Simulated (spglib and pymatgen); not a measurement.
MnBr₂ structure problem

Space group Fd-3m, origin choice 1 (No. 227); a = 10.961 Å, b = 10.961 Å, c = 10.961 Å, α = 90.00°, β = 90.00°, γ = 90.00°

| atom | site | symmetry | x | y | z |
|---|---|---|---|---|---|
| Mn | 16c | .-3m | 0.1250 | 0.1250 | 0.1250 |
| Br | 32e | .3m | 0.3709 | 0.3709 | 0.3709 |

Question: Compute the powder pattern for Cu Kα radiation (λ = 1.54184 Å).

Answer: Simulated powder pattern, Cu Kα, λ = 1.54184 Å (kinematic, ideal powder, no thermal factors, no anomalous dispersion; the 30 strongest lines at most, above 1 %, up to 2θ = 90°):

| 2θ (°) | I/Imax (%) | hkl |
|---|---|---|
| 13.99 | 27 | (111) |
| 26.98 | 9.5 | (311) |
| 28.20 | 47 | (222) |
| 32.68 | 100 | (400) |
| 35.71 | 2.0 | (331) |
| 42.87 | 7.1 | (511)+(333) |
| 46.89 | 70 | (440) |
| 49.18 | 5.8 | (531) |
| 54.93 | 1.2 | (533) |
| 55.62 | 20 | (622) |
| 58.32 | 23 | (444) |
| 60.30 | 3.8 | (551)+(711) |
| 65.40 | 1.9 | (553)+(731) |
| 68.48 | 11 | (800) |
| 75.05 | 1.6 | (751)+(555) |
| 75.63 | 8.4 | (662) |
| 77.96 | 29 | (840) |
| 79.70 | 1.7 | (911)+(753) |
| 84.28 | 1.7 | (931) |
| 87.12 | 22 | (844) |

Coordinates from mp-571084 of the Materials Project (computed, not measured). Worked out with spglib and pymatgen to 0.01 Å.
